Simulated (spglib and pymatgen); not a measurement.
Space group R-3, hexagonal axes (No. 148); a = 12.960 Å, b = 12.960 Å, c = 5.655 Å, α = 90.00°, β = 90.00°, γ = 120.00°

| atom | site | symmetry | x | y | z |
|---|---|---|---|---|---|
| Tm | 18f | 1 | 0.1685 | 0.2103 | 0.2367 |
| Pt | 3a | -3. | 0.0000 | 0.0000 | 0.0000 |
| Pt | 3b | -3. | 0.0000 | 0.0000 | 0.5000 |
| Pt | 18f | 1 | 0.2707 | 0.0524 | 0.2808 |

Problem. List all atoms of the conventional cell.

Solution. 42 atoms, in fractional coordinates:

```
atom       x       y       z
----  ------  ------  ------
Tm    0.0418  0.8315  0.2367
Tm    0.1230  0.6249  0.9034
Tm    0.1648  0.4564  0.4300
Tm    0.1685  0.2103  0.2367
Tm    0.2103  0.0418  0.7633
Tm    0.2915  0.8352  0.4300
Tm    0.3751  0.4982  0.9034
Tm    0.4564  0.2915  0.5700
Tm    0.4982  0.1230  0.0966
Tm    0.5018  0.8770  0.9034
Tm    0.5436  0.7085  0.4300
Tm    0.6249  0.5018  0.0966
Tm    0.7085  0.1648  0.5700
Tm    0.7897  0.9582  0.2367
Tm    0.8315  0.7897  0.7633
Tm    0.8352  0.5436  0.5700
Tm    0.8770  0.3751  0.0966
Tm    0.9582  0.1685  0.7633
Pt    0.0000  0.0000  0.0000
Pt    0.3333  0.6667  0.6667
Pt    0.6667  0.3333  0.3333
Pt    0.0000  0.0000  0.5000
Pt    0.3333  0.6667  0.1667
Pt    0.6667  0.3333  0.8333
Pt    0.0524  0.7817  0.7192
Pt    0.0626  0.6143  0.3859
Pt    0.1150  0.3960  0.9475
Pt    0.2183  0.2707  0.7192
Pt    0.2707  0.0524  0.2808
Pt    0.2809  0.8850  0.9475
Pt    0.3857  0.4484  0.3859
Pt    0.3960  0.2809  0.0525
Pt    0.4484  0.0626  0.6141
Pt    0.5516  0.9374  0.3859
Pt    0.6040  0.7191  0.9475
Pt    0.6143  0.5516  0.6141
Pt    0.7191  0.1150  0.0525
Pt    0.7293  0.9476  0.7192
Pt    0.7817  0.7293  0.2808
Pt    0.8850  0.6040  0.0525
Pt    0.9374  0.3857  0.6141
Pt    0.9476  0.2183  0.2808
```

The structure is the DFT-relaxed one (GGA, GGA+U or r2SCAN) of Materials Project entry mp-1105001. Analysis: spglib and pymatgen, 0.01 Å.
